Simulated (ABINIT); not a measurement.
# Convergence series on a (001) slab of CdSe (cut from a parent of space group no. 186; 4 atoms in the cell)

```yaml
crystal:
  lattice:
    - [4.42606, 0.00000, 0.00000]
    - [-2.21303, 3.83308, 0.00000]
    - [0.00000, 0.00000, 20.21040]
  atoms:
    - { symbol: Cd, position: [0.66667, 0.33333, 0.34636] }
    - { symbol: Cd, position: [0.33333, 0.66667, 0.52176] }
    - { symbol: Se, position: [0.66667, 0.33333, 0.47824] }
    - { symbol: Se, position: [0.33333, 0.66667, 0.65364] }
```

Computed with PBE, PAW (JTH v2.0 PBE PAW) (plane waves; ABINIT).

The starting cell comes from a database of computed structures (which also holds hypothetical and non-ambient phases and stackings), without a prior relaxation at this level. The slab is cut from that crystal, and its faces are unrelaxed. Its lattice was rescaled in the plane by a random factor within 2.5 % of one. Spin polarisation is off, though cut faces can carry moments; the slab shows no gap. The two faces of this cut differ, and no dipole correction was used. Without a gap this mesh is coarse (it stands for a supercell whose shortest vector is 18 Å).

Held fixed: pseudos = [Cd.GGA_PBE-JTH.xml, Se.GGA_PBE-JTH.xml]; ecut = 20 Ha; pawecutdg = 40 Ha; pawxcdev = 0; occopt = 7; tsmear = 0.00367493 Ha; ngkpt = 4 4 1; nshiftk = 1; shiftk = 0 0 0; potentials = JTH v2.0 PBE PAW; nband = 24; kptopt = 1; nstep = 100; toldfe = 1e-09 Ha; diemac = 10.

ΔF is the free energy per atom less that of the last row (28.0).

The series runs over vacuum between outermost atoms (Å) = 5.0; 6.0; 8.0; 10.0; 12.0; 14.0; 15.0; 18.0; 22.0; 28.0.

### Question
From which setting on does the energy stay within 5 meV/atom of the last one?

### Answer
From vacuum between outermost atoms (Å) = 10.0 on; the one before it is off by 7.0 meV/atom.

### Question
From which setting on does the largest force stay within 0.005 eV/Å of the last one?

### Answer
From vacuum between outermost atoms (Å) = 6.0 on; the one before it is off by 0.0067 eV/Å. The value it settles on is 0.771 eV/Å at this level of theory and with the other settings as held.

```
vacuum between outermost atoms (Å)  ΔF (meV/atom)  largest force (eV/Å)  plane waves  iterations
----------------------------------  -------------  --------------------  -----------  ----------
5.0                                         -30.5                 0.778         5497          22
6.0                                         -16.1                 0.773         5975          22
8.0                                          -7.0                 0.772         6959          24
10.0                                         -4.3                 0.772         7969          28
12.0                                         -3.0                 0.772         8921          26
14.0                                         -2.2                 0.772         9901          26
15.0                                        -1.86                 0.772        10409          30
18.0                                        -1.14                 0.772        11861          30
22.0                                        -0.54                 0.772        13807          30
28.0                                         0.00                 0.771        16757          33
```
